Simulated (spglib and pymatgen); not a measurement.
## Ce3Bi4Au3: a form to analyse

```
CELL_PARAMETERS angstrom
     -5.16989     5.16989     5.16989
      5.16989    -5.16989     5.16989
      5.16989     5.16989    -5.16989
ATOMIC_POSITIONS crystal
  Ce 0.87500 0.25000 0.12500
  Ce 0.75000 0.37500 0.62500
  Ce 0.62500 0.75000 0.37500
  Ce 0.25000 0.12500 0.87500
  Ce 0.12500 0.87500 0.25000
  Ce 0.37500 0.62500 0.75000
  Bi 0.68052 0.50000 0.00000
  Bi 0.50000 0.00000 0.18052
  Bi 0.00000 0.68052 0.50000
  Bi 0.31948 0.31948 0.31948
  Bi 0.81948 0.81948 0.81948
  Bi 0.00000 0.18052 0.50000
  Bi 0.50000 0.00000 0.68052
  Bi 0.18052 0.50000 0.00000
  Au 0.37500 0.25000 0.62500
  Au 0.75000 0.87500 0.12500
  Au 0.12500 0.75000 0.87500
  Au 0.25000 0.62500 0.37500
  Au 0.62500 0.37500 0.25000
  Au 0.87500 0.12500 0.75000
```

Convert this structure to an XYZ file.


```xyz
20
Lattice="-5.1699 5.1699 5.1699 5.1699 -5.1699 5.1699 5.1699 5.1699 -5.1699" Properties=species:S:1:pos:R:3 pbc="T T T"
Ce    -2.5849     3.8774     5.1699
Ce     1.2925     5.1699     2.5849
Ce     2.5849     1.2925     5.1699
Ce     3.8774     5.1699    -2.5849
Ce     5.1699    -2.5849     3.8774
Ce     5.1699     2.5849     1.2925
Bi    -0.9333     0.9333     6.1032
Bi    -1.6517     3.5182     1.6517
Bi     6.1032    -0.9333     0.9333
Bi     1.6517     1.6517     1.6517
Bi     4.2366     4.2366     4.2366
Bi     3.5182     1.6517    -1.6517
Bi     0.9333     6.1032    -0.9333
Bi     1.6517    -1.6517     3.5182
Au     2.5849     3.8774     0.0000
Au     1.2925     0.0000     7.7548
Au     7.7548     1.2925     0.0000
Au     3.8774     0.0000     2.5849
Au     0.0000     2.5849     3.8774
Au     0.0000     7.7548     1.2925
```

The structure is the DFT-relaxed one (GGA, GGA+U or r2SCAN) of Materials Project entry mp-1105587. Analysis: spglib and pymatgen, 0.01 Å.
